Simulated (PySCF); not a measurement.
Gas-phase reaction: 3 C4H8 (cis-2-butene) + 4 OH = 4 C2H5OH + 2 C2H2 (acetylene)

Computed with PySCF and rigid-rotor harmonic-oscillator thermochemistry at 1 bar. The comparison is the NASA 1993 polynomial table, which mixes measured and estimated data. † marks an energy on the PBE0/def2-TZVP geometry and frequencies; other levels use their own. CCSD(T) freezes the core. 6-31G* has spherical d functions here. Open shells (unrestricted): OH (multiplicity 2); the rest are closed-shell singlets. Spin-orbit splitting is ignored; it lowers the true energy and changes the entropy of OH. CCSD(T) isn't extrapolated to the basis-set limit. The table's entry may be an old estimate for C4H8 (cis-2-butene), OH (not checked at source).

```json
[
 {"level": "table", "ΔH°(298 K), kJ": "-618.6"},
 {"level": "CCSD(T)/def2-SVP†", "ΔH°(298 K), kJ": "___"},
 {"level": "HF/6-31G*", "ΔH°(298 K), kJ": "___"},
 {"level": "PBE/def2-SVP", "ΔH°(298 K), kJ": "___"},
 {"level": "PBE0/def2-QZVP†", "ΔH°(298 K), kJ": "-549.0"},
 {"level": "PBE0/def2-TZVP", "ΔH°(298 K), kJ": "-547.7"},
 {"level": "LDA/def2-TZVP†", "ΔH°(298 K), kJ": "___"},
 {"level": "ωB97M-V/def2-TZVP†", "ΔH°(298 K), kJ": "-598.1"},
 {"level": "ωB97X-V/def2-TZVP†", "ΔH°(298 K), kJ": "-582.6"}
]
```

Some entries are withheld; supply them.


- CCSD(T)/def2-SVP†, ΔH°(298 K), kJ: -542.3
- HF/6-31G*, ΔH°(298 K), kJ: -188.1
- PBE/def2-SVP, ΔH°(298 K), kJ: -631.8
- LDA/def2-TZVP†, ΔH°(298 K), kJ: -791.4
